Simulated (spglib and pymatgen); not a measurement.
**Tb3CuSnSe7 in P6₃**

Space group P6₃ (No. 173); a = 10.2776 Å, b = 10.2776 Å, c = 6.5076 Å, α = 90.00°, β = 90.00°, γ = 120.00°

| atom | site | symmetry | x | y | z |
|---|---|---|---|---|---|
| Tb | 6c | 1 | 0.3574 | 0.1505 | 0.4014 |
| Cu | 2a | 3.. | 0.0000 | 0.0000 | 0.0002 |
| Sn | 2b | 3.. | 0.3333 | 0.6667 | 0.3297 |
| Se | 6c | 1 | 0.0787 | 0.5180 | 0.1480 |
| Se | 2b | 3.. | 0.6667 | 0.3333 | 0.2222 |
| Se | 6c | 1 | 0.1484 | 0.2642 | 0.4734 |

In the conventional cell, repeated periodically, the Se atom at (0.6667, 0.3333, 0.2222) of the first cell is replaced by Sc; no atom relaxes.

Problem. Give the symmetry of the changed crystal and its independent sites.

Solution. Trigonal, point group 3 (order 3, from 6), Pearson symbol hP24. Geometry alone; nothing is said of energy. Sites in one of the equivalent settings:

Space group P3 (No. 143); a = b = 10.2776 Å, c = 6.5076 Å, α = β = 90.00°, γ = 120.00°

```csv
atom,site,symmetry,x,y,z
Tb,3d,1,0.3574,0.1505,0.4014
Tb,3d,1,0.2070,0.3574,0.9014
Cu,1a,3..,0.0000,0.0000,0.0002
Cu,1a,3..,0.0000,0.0000,0.5002
Sn,1b,3..,0.3333,0.6667,0.3297
Sn,1c,3..,0.6667,0.3333,0.8297
Se,3d,1,0.5607,0.0788,0.6480
Se,3d,1,0.0788,0.5180,0.1480
Sc,1c,3..,0.6667,0.3333,0.2222
Se,1b,3..,0.3333,0.6667,0.7222
Se,3d,1,0.1484,0.2642,0.4734
Se,3d,1,0.2642,0.1158,0.9734
```

Structure: Materials Project mp-18126, relaxed with DFT. Analysis: spglib and pymatgen, 0.01 Å.
